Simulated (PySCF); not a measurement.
Gas-phase reaction: CH2CHF + 3 HF = 4 F + 2 CH3

Energies from PySCF (xtb for GFN2), thermal terms from the rigid-rotor harmonic-oscillator model, ideal gas at 1 bar. † marks an energy on the PBE0/def2-TZVP geometry and frequencies; other levels use their own. MP2 freezes the core. Open shells (unrestricted): F (multiplicity 2), CH3 (multiplicity 2); the rest are closed-shell singlets. GFN2 has no spin-polarisation term. Spin-orbit splitting is ignored; it lowers the true energy and changes the entropy of F. MP2 isn't extrapolated to the basis-set limit.

PBE/def2-SVP gives ΔH°(298 K) = 1580 kJ.

Question: What do PBE0/def2-QZVP†, MP2/def2-SVP†, GFN2-xTB give?

Answer: PBE0/def2-QZVP†: 1517 kJ; MP2/def2-SVP†: 1509 kJ; GFN2-xTB: 1471 kJ. For scale, ΔH°(298 K) is 1580 kJ at this level, 1533 kJ at ωB97M-V/def2-TZVP†, and runs from 787 to 1920 kJ over the 20 levels computed († marks an energy on the PBE0/def2-TZVP geometry).
